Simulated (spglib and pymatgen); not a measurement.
Space group I4/mmm (No. 139); a = b = 10.6369 Å, c = 6.2174 Å, α = β = γ = 90.00°

```tsv
atom	site	symmetry	x	y	z
Eu	2a	4/mmm	0.0000	0.0000	0.0000
In	8i	m2m.	0.0000	0.3470	0.0000
In	8j	m2m.	0.0000	0.2122	0.5000
Ag	8f	..2/m	0.2500	0.2500	0.2500
```

Task: Which reflections appear in the electron diffraction pattern down [1 -1 0]?

Result: one of each Friedel pair, out to 0.66 1/Å (kinematic intensities, thin crystal, no double diffraction; above 0.5 % of the strongest):

| hkl | g (1/Å) | d (Å) | I (%) |
|---|---|---|---|
| 002 | 0.322 | 3.109 | 55 |
| 330 | 0.399 | 2.507 | 8.0 |
| 222 | 0.417 | 2.396 | 71 |
| 2 2 -2 | 0.417 | 2.396 | 71 |
| 332 | 0.512 | 1.952 | 5.3 |
| 3 3 -2 | 0.512 | 1.952 | 5.3 |
| 440 | 0.532 | 1.880 | 16 |
| 442 | 0.622 | 1.609 | 7.4 |
| 4 4 -2 | 0.622 | 1.609 | 7.4 |
| 004 | 0.643 | 1.554 | 100 |
| 550 | 0.665 | 1.504 | 11 |

Coordinates from mp-1103870 of the Materials Project (computed, not measured). By spglib and pymatgen, symprec 0.01 Å.
